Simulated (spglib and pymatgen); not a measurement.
```cif
data_Bi16O40Te8
_chemical_formula_sum 'Bi16 Te8 O40'
_space_group_name_H-M_alt 'Aem2'
_space_group_IT_number 39
_space_group_name_Hall 'A 2 -2b'
_cell_length_a 11.58876
_cell_length_b 16.53181
_cell_length_c 5.52253
_cell_angle_alpha 90.000
_cell_angle_beta 90.000
_cell_angle_gamma 90.000
loop_
_space_group_symop_operation_xyz
  'x, y, z'
  '-x, -y, z'
  '-x, y+1/2, z'
  'x, -y+1/2, z'
  'x, y+1/2, z+1/2'
  '-x, -y+1/2, z+1/2'
  '-x, y, z+1/2'
  'x, -y, z+1/2'
loop_
_atom_site_label
_atom_site_type_symbol
_atom_site_symmetry_multiplicity
_atom_site_Wyckoff_symbol
_atom_site_fract_x
_atom_site_fract_y
_atom_site_fract_z
_atom_site_occupancy
Bi1 Bi 4 c 0.61820 0.25000 0.00860 1
Bi2 Bi 4 c 0.12600 0.25000 0.99250 1
Bi3 Bi 8 d 0.60840 0.08470 0.47690 1
Te1 Te 8 d 0.13260 0.08140 0.47270 1
O1 O 8 d 0.20670 0.15880 0.27950 1
O2 O 8 d 0.51600 0.16100 0.20210 1
O3 O 4 c 0.70670 0.25000 0.36020 1
O4 O 8 d 0.06840 0.14780 0.71440 1
O5 O 8 d 0.73620 0.04520 0.13520 1
O6 O 4 b 0.50000 0.50000 0.27020 1
```

Task: Treat the ions as point charges Bi +3, Te +4, O -2: what are the Madelung potentials and the lattice sum per formula unit?

Result: Ewald energy -268.40 eV per Bi2TeO5 (-25897 kJ/mol). Potentials: Bi (4c at 0.618, 0.250, 0.009) -37.82 V, Bi (4c at 0.126, 0.250, 0.992) -28.10 V, Bi (8d) -37.19 V, Te (8d) -31.47 V, O (8d at 0.207, 0.159, 0.279) 23.48 V, O (8d at 0.516, 0.161, 0.202) 11.24 V, O (4c) 14.45 V, O (8d at 0.068, 0.148, 0.714) 29.64 V, O (8d at 0.736, 0.045, 0.135) 23.04 V, O (4b) 11.21 V (zero of potential: the cell average). This is the point-charge term alone, without repulsion, polarisation or covalency.

Structure: Materials Project mp-23334, relaxed with DFT. Worked out with spglib and pymatgen to 0.01 Å.
